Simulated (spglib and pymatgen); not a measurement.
# V3MoO6 structure problem

```yaml
crystal:
  lattice:
    - [2.61651, 1.51064, 4.76064]
    - [-2.61651, 1.51064, 4.76064]
    - [0.00000, -3.02129, 4.76064]
  atoms:
    - { symbol: V, position: [0.64959, 0.64959, 0.64959] }
    - { symbol: V, position: [0.85072, 0.85072, 0.85072] }
    - { symbol: V, position: [0.34935, 0.34935, 0.34935] }
    - { symbol: Mo, position: [0.14921, 0.14921, 0.14921] }
    - { symbol: O, position: [0.24706, 0.94387, 0.56569] }
    - { symbol: O, position: [0.94387, 0.56569, 0.24706] }
    - { symbol: O, position: [0.56569, 0.24706, 0.94387] }
    - { symbol: O, position: [0.45978, 0.73296, 0.05181] }
    - { symbol: O, position: [0.73296, 0.05181, 0.45978] }
    - { symbol: O, position: [0.05181, 0.45978, 0.73296] }
```

### Question
Give the reciprocal lattice vectors (with 2π) and the volume of the Brillouin zone.

### Answer
rows in 1/Å:
```
 1.2007   0.6932   0.4399
-1.2007   0.6932   0.4399
 0.0000  -1.3864   0.4399
```

Zone volume 2.197 Å⁻³.

### Question
How many irreducible k-points remain of a Γ-centred 6×6×6 mesh, with time reversal?

### Answer
40 of 216.

Structure: Materials Project mp-1216518, relaxed with DFT. (spglib and pymatgen; tolerance 0.01 Å.)
